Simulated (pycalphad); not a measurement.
An equivalent pycalphad script:

```python
from pycalphad import Database, equilibrium, calculate, variables as v
import numpy as np
db = Database('COST507.tdb')
comps = ['AL', 'W', 'VA']
phases = ['AL12W', 'AL2W', 'AL4W', 'AL5W', 'AL77W23', 'AL7W3', 'BCC_A2', 'FCC_A1', 'LIQUID']
eq = equilibrium(db, comps, phases, {v.X('W'): 0.522, v.T: np.arange(3050, 499, -100), v.P: 101325, v.N: 1}, output=['HM', 'SM'])
```

All values are pycalphad results on the COST 507 light-alloy database (1999) (1 atm), not direct measurements. No gas phase is included, though pure Al would boil below 3050 K. These are 1990s assessments: newer ones move some temperatures and phases. Amounts are mole fractions of atoms. Diffusion is slow at the low end, where real alloys seldom reach equilibrium.

Results at three of the temperatures:

```
T = 1550.00 K, P = 101325 Pa, N = 1 mol of atoms
G = -87889 J/mol, H = 29485 J/mol, S = 75.72 J/(mol K)  (SER reference)
chemical potentials (J/mol): Al -90587, W -85417
phase             fraction      x(Al)       x(W)
AL4W                0.5001     0.8000     0.2000
BCC_A2              0.4999     0.1559     0.8441
```

```
T = 1050.00 K, P = 101325 Pa, N = 1 mol of atoms
G = -52837 J/mol, H = 14138 J/mol, S = 63.79 J/(mol K)  (SER reference)
chemical potentials (J/mol): Al -56744, W -49260
phase             fraction      x(Al)       x(W)
AL4W                0.5505     0.8000     0.2000
BCC_A2              0.4495     0.0836     0.9164
```

```
T = 950.00 K, P = 101325 Pa, N = 1 mol of atoms
G = -46608 J/mol, H = 11098 J/mol, S = 60.74 J/(mol K)  (SER reference)
chemical potentials (J/mol): Al -50792, W -42777
phase             fraction      x(Al)       x(W)
AL4W                0.5578     0.8000     0.2000
BCC_A2              0.4422     0.0719     0.9281
```

Changes of the phase set, refined by bisection:

```json
[
 {"T (K)": "1925.6", "phases above": "BCC_A2 + LIQUID", "phases below": "AL2W + BCC_A2"},
 {"T (K)": "1602.6", "phases above": "AL2W + BCC_A2", "phases below": "AL7W3 + BCC_A2"},
 {"T (K)": "1580.0", "phases above": "AL7W3 + BCC_A2", "phases below": "AL77W23 + BCC_A2"},
 {"T (K)": "1571.0", "phases above": "AL77W23 + BCC_A2", "phases below": "AL4W + BCC_A2"}
]
```

Database names, with the compositions (at.%) that they take in these runs: AL2W: Al 67 W 33; AL4W: Al 80 W 20. BCC_A2 is bcc.
